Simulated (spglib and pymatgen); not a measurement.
## Lu3In in P6₃/mmc

```cif
data_In2Lu6
_chemical_formula_sum 'Lu6 In2'
_space_group_name_H-M_alt 'P63/mmc'
_space_group_IT_number 194
_space_group_name_Hall '-P 6c 2c'
_cell_length_a 6.68227
_cell_length_b 6.68227
_cell_length_c 5.48166
_cell_angle_alpha 90.000
_cell_angle_beta 90.000
_cell_angle_gamma 120.000
loop_
_atom_site_label
_atom_site_type_symbol
_atom_site_symmetry_multiplicity
_atom_site_Wyckoff_symbol
_atom_site_fract_x
_atom_site_fract_y
_atom_site_fract_z
_atom_site_occupancy
Lu1 Lu 6 h 0.16937 0.33875 0.25000 1
In1 In 2 d 0.66667 0.33333 0.25000 1
```

Problem. Decompose the zone-centre vibrations into irreducible representations and say which are IR or Raman active.

Solution. Point group 6/mmm, 8 atoms in the primitive cell, 24 modes. Γ = A1g + A2g + 2B1g + E1g + 3E2g + 2A2u + B1u + B2u + 3E1u + E2u. Acoustic: A2u + E1u. IR active: A2u + 2E1u. Raman active: A1g + E1g + 3E2g. Silent: A2g + 2B1g + B1u + B2u + E2u. (Labels as in phonopy's character tables, standard setting.)

Problem. Can this crystal be polar, piezoelectric or chiral, and how many independent tensor components has it?

Solution. 
* **Point group**: 6/mmm
* **Centre of inversion**: yes
* **Chiral (Sohncke) group**: no
* **Spontaneous polarisation**: forbidden
* **Dielectric tensor**: 2 independent; non-zero ε11, ε22, ε33
* **Piezoelectric tensor**: all zero
* **Elastic tensor**: 5 independent; non-zero C11, C12, C13, C22, C23, C33, C44, C55, C66

(Cartesian frame: a along x, b in the xy plane; Voigt indices.)

The structure is the DFT-relaxed one (GGA, GGA+U or r2SCAN) of Materials Project entry mp-1185478. By spglib and pymatgen, symprec 0.01 Å.
